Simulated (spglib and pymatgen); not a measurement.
**K2MnF4 structure problem**

```
CELL_PARAMETERS angstrom
     -2.07726     2.07726     6.60262
      2.07726    -2.07726     6.60262
      2.07726     2.07726    -6.60262
ATOMIC_POSITIONS crystal
  K  0.35460 0.35460 0.00000
  K  0.64540 0.64540 0.00000
  Mn 0.00000 0.00000 0.00000
  F  0.15976 0.15976 0.00000
  F  0.84024 0.84024 0.00000
  F  0.50000 0.00000 0.50000
  F  0.00000 0.50000 0.50000
```

Task: Convert this structure to an XYZ file.

Result: 
```xyz
7
Lattice="-2.0773 2.0773 6.6026 2.0773 -2.0773 6.6026 2.0773 2.0773 -6.6026" Properties=species:S:1:pos:R:3 pbc="T T T"
K      0.0000     0.0000     4.6826
K      0.0000     0.0000     8.5227
Mn     0.0000     0.0000     0.0000
F      0.0000     0.0000     2.1097
F      0.0000     0.0000    11.0956
F      0.0000     2.0773     0.0000
F      2.0773     0.0000     0.0000
```

Coordinates from mp-557610 of the Materials Project (computed, not measured). Analysis: spglib and pymatgen, 0.01 Å.
